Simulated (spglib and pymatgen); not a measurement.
ScFe₂: hexagonal, a = 4.9371 Å, b = 4.9371 Å, c = 16.0885 Å, α = 90.00°, β = 90.00°, γ = 120.00°.

### Question
Compute d for (-1 2 3) and (221) and their interplanar angle.

### Answer
d(-1 2 3) = 2.242 Å, d(221) = 1.231 Å, angle between normals 61.0°; both lie in the zone [-4 7 -6].

### Question
Give the spacings of the planes (031) and (1 -1 1) and the angle between them.

### Answer
d(031) = 1.420 Å, d(1 -1 1) = 4.132 Å, angle between normals 117.3°; both lie in the zone [4 1 -3].

### Question
Compute d for (-1 3 3) and (313) and their interplanar angle.

### Answer
d(-1 3 3) = 1.547 Å, d(313) = 1.158 Å, angle between normals 63.0°; both lie in the zone [3 6 -5].

Structure: Materials Project mp-1190697, relaxed with DFT. Worked out with spglib and pymatgen to 0.01 Å.
